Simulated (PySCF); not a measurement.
Gas-phase reaction: SnCl₂ + SnH₃Cl → 2 SnHCl + HCl

Energies from PySCF (xtb for GFN2), thermal terms from the rigid-rotor harmonic-oscillator model, ideal gas at 1 bar. † marks an energy on the PBE0/def2-TZVP geometry and frequencies; other levels use their own. MP2 and CCSD(T) freeze the core. All species are closed-shell singlets. Sn: scalar-relativistic def2 core potential, no spin-orbit coupling. SnH₃Cl, SnHCl: computed as isolated molecules; such fragments, hydroxides, amides, oligomers or adducts are transient or little studied in the gas. MP2 isn't extrapolated to the basis-set limit. CCSD(T) isn't extrapolated to the basis-set limit.

CCSD(T)/def2-SVP† gives ΔH°(298 K) = 163 kJ.

Q: What do GFN2-xTB, PBE/def2-TZVP†, MP2/def2-SVP† give?

A: GFN2-xTB: 49 kJ; PBE/def2-TZVP†: 163 kJ; MP2/def2-SVP†: 182 kJ. For scale, ΔH°(298 K) is 163 kJ at this level, 177 kJ at ωB97M-V/def2-TZVP†, and runs from 49 to 198 kJ over the 18 levels computed.
